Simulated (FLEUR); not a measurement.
# 1 ML Fe on W(001), 3 substrate layers: parallel and opposed starts, part 2 of 3

Aim: find out whether 1 ML Fe on W(001), 3 substrate layers carries moments, and which collinear order costs least.

FLEUR MaX-R8.1; PBE; all-electron FLAPW film, Dirac cores, scalar-relativistic bands.

So far, largest spin moment in the muffin-tin sphere (μB): step 2 (run 1 (ferro +)) 2.22.

### Step 3. Order 2, typed as antiferro q=(1/2,1/2,0) +-

An opposed order shows whether neighbours prefer unlike signs.

This order needs a doubled cell of 8 atoms. The mesh is halved along the doubled vector, so that both cells sample the same points. The k list default-1 (kpts.xml, not shown) is a Γ-centred 12×6×1 mesh.

inp.xml reads:

```
<?xml version="1.0" encoding="UTF-8" standalone="no"?>
<fleurInput fleurInputVersion="0.39">
   <comment>
      FeW3
   </comment>
   <calculationSetup>
      <cutoffs Kmax="3.6" Gmax="10.8" GmaxXC="10.8" numbands="0"/>
      <scfLoop itmax="140" minDistance="0.00002" maxIterBroyd="15" imix="Anderson" alpha="0.03" precondParam="0.0" spinf="2.0" sdNocoIR="T"/>
      <coreElectrons ctail="T" frcor="F" kcrel="0" coretail_lmax="0"/>
      <xcFunctional name="pbe" relativisticCorrections="F"/>
      <magnetism jspins="2"/>
      <soc l_soc="F" theta="0.0" phi="0.0" spav="F"/>
      <expertModes spex="0" secvar="F"/>
      <geometryOptimization l_f="F" forcealpha="1.0" forcemix="BFGS" epsdisp="0.00001" epsforce="0.00001"/>
      <ldaU l_linMix="F" mixParam="0.05" spinf="1.0"/>
   </calculationSetup>
   <cell>
      <bzIntegration valenceElectrons="116.0" mode="hist" fermiSmearingEnergy="0.00183747">
         <kPointListSelection listName="default-1"/>
         <xi:include xmlns:xi="http://www.w3.org/2001/XInclude" href="kpts.xml"> </xi:include>
      </bzIntegration>
      <xi:include xmlns:xi="http://www.w3.org/2001/XInclude" href="sym.xml"> </xi:include>
      <filmLattice scale="1.0" dVac="14.0" dTilda="16.5">
         <bravaisMatrixFilm>
            <row-1>    5.9803973692603734     5.9803973692603734</row-1>
            <row-2>    0.0000000000000000    11.9607947385207467</row-2>
         </bravaisMatrixFilm>
         <vacuumEnergyParameters vacuum="1" spinUp="-.25" spinDown="-.25"/>
         <vacuumEnergyParameters vacuum="2" spinUp="-.25" spinDown="-.25"/>
      </filmLattice>
   </cell>
   <atomSpecies>
      <species name="Tungsten (W)" element="W" atomicNumber="74">
         <mtSphere radius="2.34" gridPoints="773" logIncrement="0.017"/>
         <atomicCutoffs lmax="8" lnonsphr="6"/>
         <electronConfig flipSpins="F">
            <coreConfig>(1s1/2) (2s1/2) (2p1/2) (2p3/2) (3s1/2) (3p1/2) (3p3/2) (4s1/2) (3d3/2) (3d5/2) (4p1/2) (4p3/2) (4d3/2) (4d5/2) (4f5/2) (4f7/2)</coreConfig>
            <valenceConfig>(5s1/2) (5p1/2) (5p3/2) (6s1/2) (5d3/2) (5d5/2)</valenceConfig>
            <stateOccupation state="(5d3/2)" spinUp="0.800000" spinDown="0.800000"/>
            <stateOccupation state="(5d5/2)" spinUp="1.200000" spinDown="1.200000"/>
         </electronConfig>
         <energyParameters s="6" p="6" d="5" f="5"/>
         <lo type="SCLO" l="0" n="5" eDeriv="0"/>
         <lo type="SCLO" l="1" n="5" eDeriv="0"/>
      </species>
      <species name="Iron (Fe) 3.000" element="Fe" atomicNumber="26">
         <mtSphere radius="2.34" gridPoints="773" logIncrement="0.016"/>
         <atomicCutoffs lmax="8" lnonsphr="6"/>
         <electronConfig flipSpins="F">
            <coreConfig>(1s1/2) (2s1/2) (2p1/2) (2p3/2)</coreConfig>
            <valenceConfig>(3s1/2) (3p1/2) (3p3/2) (4s1/2) (3d3/2) (3d5/2)</valenceConfig>
            <stateOccupation state="(3d3/2)" spinUp="1.5" spinDown="0.9"/>
            <stateOccupation state="(3d5/2)" spinUp="3.0" spinDown="0.6"/>
         </electronConfig>
         <energyParameters s="4" p="4" d="3" f="4"/>
         <lo type="SCLO" l="0" n="3" eDeriv="0"/>
         <lo type="SCLO" l="1" n="3" eDeriv="0"/>
      </species>
      <species name="Iron (Fe) -3.000" element="Fe" atomicNumber="26">
         <mtSphere radius="2.34" gridPoints="773" logIncrement="0.016"/>
         <atomicCutoffs lmax="8" lnonsphr="6"/>
         <electronConfig flipSpins="F">
            <coreConfig>(1s1/2) (2s1/2) (2p1/2) (2p3/2)</coreConfig>
            <valenceConfig>(3s1/2) (3p1/2) (3p3/2) (4s1/2) (3d3/2) (3d5/2)</valenceConfig>
            <stateOccupation state="(3d3/2)" spinUp="0.9" spinDown="1.5"/>
            <stateOccupation state="(3d5/2)" spinUp="0.6" spinDown="3.0"/>
         </electronConfig>
         <energyParameters s="4" p="4" d="3" f="4"/>
         <lo type="SCLO" l="0" n="3" eDeriv="0"/>
         <lo type="SCLO" l="1" n="3" eDeriv="0"/>
      </species>
   </atomSpecies>
   <atomGroups>
      <atomGroup species="Tungsten (W)">
         <filmPos label="                   1">.0000000000 .0000000000 -4.2601022386</filmPos>
         <filmPos label="                   2">.0000000000 1.000/2.000 -4.2601022386</filmPos>
         <force calculate="T" relaxXYZ="TTT"/>
      </atomGroup>
      <atomGroup species="Tungsten (W)">
         <filmPos label="                   3">1.000/2.000 .0000000000 -1.2698738332</filmPos>
         <force calculate="T" relaxXYZ="TTT"/>
      </atomGroup>
      <atomGroup species="Tungsten (W)">
         <filmPos label="                   4">1.000/2.000 1.000/2.000 -1.2698738332</filmPos>
         <force calculate="T" relaxXYZ="TTT"/>
      </atomGroup>
      <atomGroup species="Tungsten (W)">
         <filmPos label="                   5">.0000000000 .0000000000 1.7203192458</filmPos>
         <filmPos label="                   6">.0000000000 1.000/2.000 1.7203192458</filmPos>
         <force calculate="T" relaxXYZ="TTT"/>
      </atomGroup>
      <atomGroup species="Iron (Fe) 3.000">
         <filmPos label="                   7">1.000/2.000 .0000000000 4.2601022386</filmPos>
         <force calculate="T" relaxXYZ="TTT"/>
      </atomGroup>
      <atomGroup species="Iron (Fe) -3.000">
         <filmPos label="                   8">1.000/2.000 1.000/2.000 4.2601022386</filmPos>
         <force calculate="T" relaxXYZ="TTT"/>
      </atomGroup>
   </atomGroups>
   <output dos="F" band="F" slice="F">
      <bandDOS minEnergy="-.5*Htr" maxEnergy="0.5*Htr" sigma="0.015" storeEVData="T"/>
      <plotting iplot="0" polar="F">
         <plot TwoD="T" vec1="  1.0  0.0  0.0" vec2="  0.0  1.0  0.0" vec3="  0.0  0.0  1.0" zero="  0.0  0.0 -0.5" file="plot"/>
      </plotting>
      <moessbauerParams electricFieldGradient="F" isomerShift="F" coreHyperfine="F" valenceHyperfine="F"/>
   </output>
</fleurInput>
```

crystal.txt reads:

```
FeW3
&input film=T cartesian=F /
3.16469000000  3.16469000000  0.00000000000
0.00000000000  6.32938000000  0.00000000000
0.00000000000  0.00000000000  1.00000000000
1.8897261246
1.0 1.0 1.0

8
74 0.00000000000  0.00000000000  -4.26010223855
74 0.00000000000  0.50000000000  -4.26010223855
74 0.50000000000  0.00000000000  -1.26987383322
74 0.50000000000  0.50000000000  -1.26987383322
74 0.00000000000  0.00000000000  1.72031924584
74 0.00000000000  0.50000000000  1.72031924584
26 0.50000000000  0.00000000000  4.26010223855 : 3.000
26 0.50000000000  0.50000000000  4.26010223855 : -3.000

&kpt div1=12 div2=6 div3=1 gamma=T /
```

The run is started by

```
$ OMP_NUM_THREADS=1 inpgen -f crystal.txt > inpgen.log  # inp.xml is then edited as shown
$ OMP_NUM_THREADS=1 mpirun -n 4 fleur_MPI > fleur.log
```

What it wrote:

```text
[banner, memory and clock lines left out]
Welcome to FLEUR        (www.flapw.de)
      MaX-Release 8.1          (www.max-centre.eu)

 ========== k-point set info ==========
 Selected k-point list: default-1
 k-point list type: mesh
 0 x 0 x 0
 Number of k points: 28

 ------------Calculation Setup---------------------------
 Number of PE/node        :            4
 Number of OMP-threads    :            1
 k-points in parallel     :            4
 pe's per k-point         :            1
 No of k-point loops      :            7
 Eigenvalue solver        :       lapack
 Number of basis functions:          987
 Approximate size of matrices (H+S) per k-point:         0.029 GB
 Iteration:     1   Distance:      16.71681673 me/bohr^3
 Iteration:     2   Distance:      13.83511063 me/bohr^3
 Iteration:     3   Distance:      12.77184241 me/bohr^3
 Iteration:     4   Distance:      13.18363739 me/bohr^3
 Iteration:     5   Distance:       9.39234656 me/bohr^3
 Iteration:     6   Distance:       9.53116607 me/bohr^3
 Iteration:     7   Distance:       5.69100612 me/bohr^3
 Iteration:     8   Distance:       5.23181591 me/bohr^3
 Iteration:     9   Distance:       7.74504955 me/bohr^3
 Iteration:    10   Distance:       5.25257492 me/bohr^3
[... 24 iterations left out ...]
 Iteration:    35   Distance:       0.00298768 me/bohr^3
 Iteration:    36   Distance:       0.00160724 me/bohr^3
 Iteration:    37   Distance:       0.00123316 me/bohr^3
 Iteration:    38   Distance:       0.00104218 me/bohr^3
 Iteration:    39   Distance:       0.00072612 me/bohr^3
 Iteration:    40   Distance:       0.00023434 me/bohr^3
 Iteration:    41   Distance:       0.00029396 me/bohr^3
 Iteration:    42   Distance:       0.00008990 me/bohr^3
 Iteration:    43   Distance:       0.00002252 me/bohr^3
 Iteration:    44   Distance:       0.00001601 me/bohr^3

 ********************************************************************
 Run finished successfully
 Stop message:
   all done
 ********************************************************************

--- out.xml (last complete iteration) ---
<iteration numberForCurrentRun="   44" overallNumber="   44">
         [... left out ...]
         <bandgap value="-0.0000000001" units="eV"/>
         <sumValenceSingleParticleEnergies value="-141.9646525745" units="Htr"/>
         <FermiEnergy value="-0.1576127027" units="Htr"/>
         <valenceDensity>
            <mtCharges spin="1">
               <mtCharge atomType="1" total="5.6608151" s="1.1501029" p="3.0086160" d="1.4910696" f="0.0093103"/>
               <mtCharge atomType="2" total="5.7457832" s="1.1618715" p="3.0668863" d="1.4968186" f="0.0168932"/>
               <mtCharge atomType="3" total="5.7160534" s="1.1585671" p="3.0700450" d="1.4651992" f="0.0188136"/>
               <mtCharge atomType="4" total="5.6973051" s="1.1545374" p="3.0615336" d="1.4618491" f="0.0162950"/>
               <mtCharge atomType="5" total="8.6558077" s="1.2125587" p="3.1489969" d="4.2845213" f="0.0076348"/>
               <mtCharge atomType="6" total="6.1667631" s="1.1840144" p="3.1246003" d="1.8474922" f="0.0084354"/>
            </mtCharges>
            <mtCharges spin="2">
               <mtCharge atomType="1" total="5.6608151" s="1.1501029" p="3.0086160" d="1.4910696" f="0.0093103"/>
               <mtCharge atomType="2" total="5.7160534" s="1.1585671" p="3.0700450" d="1.4651992" f="0.0188136"/>
               <mtCharge atomType="3" total="5.7457832" s="1.1618715" p="3.0668863" d="1.4968186" f="0.0168932"/>
               <mtCharge atomType="4" total="5.6973051" s="1.1545374" p="3.0615336" d="1.4618491" f="0.0162950"/>
               <mtCharge atomType="5" total="6.1667631" s="1.1840144" p="3.1246003" d="1.8474922" f="0.0084354"/>
               <mtCharge atomType="6" total="8.6558077" s="1.2125587" p="3.1489969" d="4.2845213" f="0.0076348"/>
            </mtCharges>
            <spinDependentCharge spin="1" total="58.0000003" interstitial="8.6866927" mtSpheres="49.0006477" vacuum1="0.1045259" vacuum2="0.2081339"/>
            <spinDependentCharge spin="2" total="58.0000003" interstitial="8.6866927" mtSpheres="49.0006477" vacuum1="0.1045259" vacuum2="0.2081339"/>
            <totalCharge value="116.0000005092"/>
         </valenceDensity>
         [... left out ...]
         <magneticMomentsInMTSpheres units="muBohr">
            <globalMagMoment atomType="1" vec="0.00000   0.00000   0.00000"/>
            <localMagMoment atomType="1" vec="0.00000   0.00000   0.00000"/>
            <globalMagMoment atomType="2" vec="0.00000   0.00000   0.02972"/>
            <localMagMoment atomType="2" vec="0.00000   0.00000   0.02972"/>
            <globalMagMoment atomType="3" vec="0.00000   0.00000  -0.02972"/>
            <localMagMoment atomType="3" vec="0.00000   0.00000  -0.02972"/>
            <globalMagMoment atomType="4" vec="0.00000   0.00000   0.00000"/>
            <localMagMoment atomType="4" vec="0.00000   0.00000   0.00000"/>
            <globalMagMoment atomType="5" vec="0.00000   0.00000   2.48904"/>
            <localMagMoment atomType="5" vec="0.00000   0.00000   2.48904"/>
            <globalMagMoment atomType="6" vec="0.00000   0.00000  -2.48904"/>
            <localMagMoment atomType="6" vec="0.00000   0.00000  -2.48904"/>
         </magneticMomentsInMTSpheres>
         [... left out ...]
         <totalEnergy value="   -99542.1339110394" units="Htr">
            <sumOfEigenvalues value="   -61126.9070075067">
               <coreElectrons value="-60984.9423549322"/>
               <valenceElectrons value="-141.9646525745"/>
            </sumOfEigenvalues>
            <densityCoulombPotentialIntegral value="-170306.2203686299"/>
            <densityEffectivePotentialIntegral value="-173005.4233779366"/>
            <chargeDenXCDenIntegral value="-2063.9349959744"/>
            <FockExchangeEnergyValence value="0.0000000000"/>
            <FockExchangeEnergyCore value="0.0000000000"/>
         [... left out ...]
            <atomTypeDependentContributions atomType="3">
[... rest left out ...]
```

It took 15 min on 4 MPI ranks of Arm Neoverse V1, shared host; peak memory 0.82 GiB.

Spin moment in the muffin-tin sphere by atom:

| atom | spin moment in the muffin-tin sphere (μB) |
| --- | --- |
| W1 | 0.00 |
| W2 | 0.00 |
| W3 | 0.03 |
| W4 | -0.03 |
| W5 | 0.00 |
| W6 | 0.00 |
| Fe7 | 2.49 |
| Fe8 | -2.49 |

Numbers from this step:

```yaml
free_energy: -2708679.5219 eV
magnetization: 0 μB
final_state: antiferromagnetic
```

It lies 119 meV a seeded atom under the first start, and its largest moment is 2.49 μB against 2.22 μB.

### Step 4. Order 3, typed as no spin polarisation

Without spin polarisation no moment can form, so the difference from the other runs is what forming moments gains.

The k list default-1 (kpts.xml, not shown) is a Γ-centred 12×12×1 mesh.

inp.xml reads:

```
<?xml version="1.0" encoding="UTF-8" standalone="no"?>
<fleurInput fleurInputVersion="0.39">
   <comment>
      FeW3
   </comment>
   <calculationSetup>
      <cutoffs Kmax="3.6" Gmax="10.8" GmaxXC="10.8" numbands="0"/>
      <scfLoop itmax="140" minDistance="0.00002" maxIterBroyd="15" imix="Anderson" alpha="0.03" precondParam="0.0" spinf="2.0" sdNocoIR="T"/>
      <coreElectrons ctail="T" frcor="F" kcrel="0" coretail_lmax="0"/>
      <xcFunctional name="pbe" relativisticCorrections="F"/>
      <magnetism jspins="1"/>
      <soc l_soc="F" theta="0.0" phi="0.0" spav="F"/>
      <expertModes spex="0" secvar="F"/>
      <geometryOptimization l_f="F" forcealpha="1.0" forcemix="BFGS" epsdisp="0.00001" epsforce="0.00001"/>
      <ldaU l_linMix="F" mixParam="0.05" spinf="1.0"/>
   </calculationSetup>
   <cell>
      <bzIntegration valenceElectrons="58.0" mode="hist" fermiSmearingEnergy="0.00183747">
         <kPointListSelection listName="default-1"/>
         <xi:include xmlns:xi="http://www.w3.org/2001/XInclude" href="kpts.xml"> </xi:include>
      </bzIntegration>
      <xi:include xmlns:xi="http://www.w3.org/2001/XInclude" href="sym.xml"> </xi:include>
      <filmLattice scale="1.0" dVac="14.0" dTilda="16.5">
         <bravaisMatrixFilm>
            <row-1>    5.9803973692603734     0.0000000000000000</row-1>
            <row-2>    0.0000000000000000     5.9803973692603734</row-2>
         </bravaisMatrixFilm>
         <vacuumEnergyParameters vacuum="1" spinUp="-.25" spinDown="-.25"/>
         <vacuumEnergyParameters vacuum="2" spinUp="-.25" spinDown="-.25"/>
      </filmLattice>
   </cell>
   <atomSpecies>
      <species name="Tungsten (W)" element="W" atomicNumber="74">
         <mtSphere radius="2.34" gridPoints="773" logIncrement="0.017"/>
         <atomicCutoffs lmax="8" lnonsphr="6"/>
         <electronConfig flipSpins="F">
            <coreConfig>(1s1/2) (2s1/2) (2p1/2) (2p3/2) (3s1/2) (3p1/2) (3p3/2) (4s1/2) (3d3/2) (3d5/2) (4p1/2) (4p3/2) (4d3/2) (4d5/2) (4f5/2) (4f7/2)</coreConfig>
            <valenceConfig>(5s1/2) (5p1/2) (5p3/2) (6s1/2) (5d3/2) (5d5/2)</valenceConfig>
            <stateOccupation state="(5d3/2)" spinUp="0.800000" spinDown="0.800000"/>
            <stateOccupation state="(5d5/2)" spinUp="1.200000" spinDown="1.200000"/>
         </electronConfig>
         <energyParameters s="6" p="6" d="5" f="5"/>
         <lo type="SCLO" l="0" n="5" eDeriv="0"/>
         <lo type="SCLO" l="1" n="5" eDeriv="0"/>
      </species>
      <species name="Iron (Fe)" element="Fe" atomicNumber="26">
         <mtSphere radius="2.34" gridPoints="773" logIncrement="0.016"/>
         <atomicCutoffs lmax="8" lnonsphr="6"/>
         <electronConfig flipSpins="F">
            <coreConfig>(1s1/2) (2s1/2) (2p1/2) (2p3/2)</coreConfig>
            <valenceConfig>(3s1/2) (3p1/2) (3p3/2) (4s1/2) (3d3/2) (3d5/2)</valenceConfig>
            <stateOccupation state="(3d3/2)" spinUp="1.200000" spinDown="1.200000"/>
            <stateOccupation state="(3d5/2)" spinUp="1.800000" spinDown="1.800000"/>
         </electronConfig>
         <energyParameters s="4" p="4" d="3" f="4"/>
         <lo type="SCLO" l="0" n="3" eDeriv="0"/>
         <lo type="SCLO" l="1" n="3" eDeriv="0"/>
      </species>
   </atomSpecies>
   <atomGroups>
      <atomGroup species="Tungsten (W)">
         <filmPos label="                   1">.0000000000 .0000000000 -4.2601022386</filmPos>
         <force calculate="T" relaxXYZ="TTT"/>
      </atomGroup>
      <atomGroup species="Tungsten (W)">
         <filmPos label="                   2">1.000/2.000 1.000/2.000 -1.2698738332</filmPos>
         <force calculate="T" relaxXYZ="TTT"/>
      </atomGroup>
      <atomGroup species="Tungsten (W)">
         <filmPos label="                   3">.0000000000 .0000000000 1.7203192458</filmPos>
         <force calculate="T" relaxXYZ="TTT"/>
      </atomGroup>
      <atomGroup species="Iron (Fe)">
         <filmPos label="                   4">1.000/2.000 1.000/2.000 4.2601022386</filmPos>
         <force calculate="T" relaxXYZ="TTT"/>
      </atomGroup>
   </atomGroups>
   <output dos="F" band="F" slice="F">
      <bandDOS minEnergy="-.5*Htr" maxEnergy="0.5*Htr" sigma="0.015" storeEVData="T"/>
      <plotting iplot="0" polar="F">
         <plot TwoD="T" vec1="  1.0  0.0  0.0" vec2="  0.0  1.0  0.0" vec3="  0.0  0.0  1.0" zero="  0.0  0.0 -0.5" file="plot"/>
      </plotting>
      <moessbauerParams electricFieldGradient="F" isomerShift="F" coreHyperfine="F" valenceHyperfine="F"/>
   </output>
</fleurInput>
```

crystal.txt reads:

```
FeW3
&input film=T cartesian=F /
3.16469000000  0.00000000000  0.00000000000
0.00000000000  3.16469000000  0.00000000000
0.00000000000  0.00000000000  1.00000000000
1.8897261246
1.0 1.0 1.0

4
74 0.00000000000  0.00000000000  -4.26010223855
74 0.50000000000  0.50000000000  -1.26987383322
74 0.00000000000  0.00000000000  1.72031924584
26 0.50000000000  0.50000000000  4.26010223855

&kpt div1=12 div2=12 div3=1 gamma=T /
```

What it wrote:

```text
[banner, memory and clock lines left out]
Welcome to FLEUR        (www.flapw.de)
      MaX-Release 8.1          (www.max-centre.eu)

 ========== k-point set info ==========
 Selected k-point list: default-1
 k-point list type: mesh
 12 x 12 x 1
 Number of k points: 28

 [... set-up left out ...]
 Iteration:     1   Distance:      16.50646663 me/bohr^3
 Iteration:     2   Distance:      16.27189780 me/bohr^3
 Iteration:     3   Distance:      15.24688194 me/bohr^3
 Iteration:     4   Distance:      15.93560681 me/bohr^3
 Iteration:     5   Distance:      15.52395127 me/bohr^3
[...]
<FermiEnergy value="-0.1548587634" units="Htr"/>
         [... left out ...]
         <totalEnergy value="   -49771.0527227699" units="Htr">
            <sumOfEigenvalues value="   -30564.1302039671">
               <coreElectrons value="-30493.2116624909"/>
               <valenceElectrons value="-70.9185414762"/>
            </sumOfEigenvalues>
         [... left out ...]
            <freeEnergy value="-49771.0544692215"/>
            <extrapolationTo0K value="-49771.0535959957"/>
         </totalEnergy>
         <densityConvergence units="me/bohr^3">
            <chargeDensity spin="1" distance="0.0000195222"/>
         </densityConvergence>
      </iteration>
```

Run time: 78 s. Hardware: 4 MPI ranks; peak memory 0.29 GiB; 5.2 min of CPU time.

Numbers from this step:

| Item | Value |
| --- | --- |
| free energy | -1354339.3870 eV |
| program's band gap on this mesh (in a metal only a level spacing) | 0.01613 eV |
| final state | non-magnetic (no spin polarisation) |

It lies 255 meV a seeded atom over the first start.

### Step 5. The states side by side

Free energies are divided by the number of seeded atoms, so that cells of unlike size compare. Wavevectors q in the names are fractions of the primitive cell's reciprocal vectors.

Orders:

| start | final state | typed order kept | energy over the lowest (meV a seeded atom) | largest sphere moment (μB) | net moment (μB a primitive cell) | mesh matched | CPU time (s) |
| --- | --- | --- | --- | --- | --- | --- | --- |
| ferro + | ferromagnetic, with opposed induced moments | yes | 119.4 | 2.217 | 1.636 | yes | 791.5 |
| antiferro q=(1/2,1/2,0) +- | antiferromagnetic | yes | 0 | 2.489 | 0 | yes | 3651 |
| no spin polarisation | non-magnetic | - | 373.9 | 0 | 0 | yes | 312.4 |

(Part 2 of 3 ends here.)

[Logs and program files are shortened in this print: banners, set-up blocks, solver, clock and traceback lines can be left out without a mark of their own.]

[Logs are printed without paths, hosts, clocks, repeated set-up lines and the standing remarks that a program may print on its own settings, such as how far it seeks lower states.]

[Hosts, paths, dates, database ids (printed as entryN), source tags and the programs' standing remarks are cut or masked in the printed files.]

[Where a cell is said to come from a database of computed structures, the database is the Materials Project.]
